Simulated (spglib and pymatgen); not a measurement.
Consider the following.

```
CELL_PARAMETERS angstrom
      6.06128     0.00000     0.00000
      0.00000     6.06128     0.00000
      0.00000     0.00000     8.87115
ATOMIC_POSITIONS crystal
  K  0.00000 0.50000 0.25000
  K  0.00000 0.50000 0.75000
  K  0.50000 0.00000 0.25000
  K  0.50000 0.00000 0.75000
  Hf 0.00000 0.00000 0.00000
  Hf 0.50000 0.50000 0.50000
  F  0.35459 0.20651 0.50000
  F  0.64541 0.79349 0.50000
  F  0.79349 0.35459 0.50000
  F  0.20651 0.64541 0.50000
  F  0.85459 0.29349 0.00000
  F  0.14541 0.70651 0.00000
  F  0.29349 0.14541 0.00000
  F  0.70651 0.85459 0.00000
  F  0.00000 0.00000 0.22452
  F  0.00000 0.00000 0.77548
  F  0.50000 0.50000 0.27548
  F  0.50000 0.50000 0.72452
```

Q: What is the symmetry of this crystal? Give space group, standard cell and sites.

A: Tetragonal, point group 4/mmm, Pearson symbol tP18; the primitive cell holds 18 atoms. Sites, in one of the equivalent choices of origin:

Space group P4/mnc (No. 128); a = 6.0613 Å, b = 6.0613 Å, c = 8.8712 Å, α = 90.00°, β = 90.00°, γ = 90.00°

```json
[
 {"atom": "K", "site": "4d", "symmetry": "2.22", "x": "0.0000", "y": "0.5000", "z": "0.2500"},
 {"atom": "Hf", "site": "2a", "symmetry": "4/m..", "x": "0.0000", "y": "0.0000", "z": "0.0000"},
 {"atom": "F", "site": "8h", "symmetry": "m..", "x": "0.2935", "y": "0.1454", "z": "0.0000"},
 {"atom": "F", "site": "4e", "symmetry": "4..", "x": "0.0000", "y": "0.0000", "z": "0.2245"}
]
```

Coordinates from mp-8590 of the Materials Project (computed, not measured). Worked out with spglib and pymatgen to 0.01 Å.
